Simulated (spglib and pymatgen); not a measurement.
**K₂NaMo(OF)₃: a form to analyse**

```cif
data_F12K8Mo4Na4O12
_chemical_formula_sum 'K8 Na4 Mo4 O12 F12'
_space_group_name_H-M_alt 'Fmm2'
_space_group_IT_number 42
_space_group_name_Hall 'F 2 -2'
_cell_length_a 8.42104
_cell_length_b 8.59145
_cell_length_c 8.69594
_cell_angle_alpha 90.000
_cell_angle_beta 90.000
_cell_angle_gamma 90.000
loop_
_atom_site_label
_atom_site_type_symbol
_atom_site_symmetry_multiplicity
_atom_site_Wyckoff_symbol
_atom_site_fract_x
_atom_site_fract_y
_atom_site_fract_z
_atom_site_occupancy
K1 K 8 b 0.25000 0.25000 0.24066 1
Na1 Na 4 a 0.00000 0.00000 0.49652 1
Mo1 Mo 4 a 0.00000 0.00000 0.97916 1
O1 O 8 d 0.21401 0.00000 0.01882 1
O2 O 4 a 0.00000 0.00000 0.77454 1
F1 F 8 c 0.00000 0.26453 0.49725 1
F2 F 4 a 0.00000 0.00000 0.23632 1
```

Problem. Compute the powder pattern for neutron radiation (λ = 1.5401 Å).

Solution. Simulated powder pattern, neutron, λ = 1.5401 Å (kinematic, ideal powder, no thermal factors, coherent scattering alone; the 30 strongest lines at most, above 1 %, up to 2θ = 90°):

```tsv
2θ (°)	I/Imax (%)	hkl
17.91	28	(111)
20.40	17	(002)
20.65	18	(020)
21.08	19	(200)
29.50	8.0	(202)
36.28	100	(222)
41.49	51	(004)
42.02	57	(040)
42.91	47	(400)
46.99	8.6	(204)
55.53	7.8	(151)
55.69	8.2	(333)
56.62	13	(511)
60.53	53	(044)
61.22	46	(404)
61.62	51	(440)
64.84	9.4	(244)
65.06	8.8	(531)+(060)
68.38	8.2	(206)
72.29	29	(226)
73.02	29	(262)
74.28	17	(622)
77.03	65	(444)
79.08	7.8	(155)
79.99	11	(515)
80.53	13	(551)
81.55	7.5	(604)
81.90	8.1	(640)
83.60	12	(246)
86.28	8.7	(317)
```

Coordinates from mp-1224007 of the Materials Project (computed, not measured). (spglib and pymatgen; tolerance 0.01 Å.)
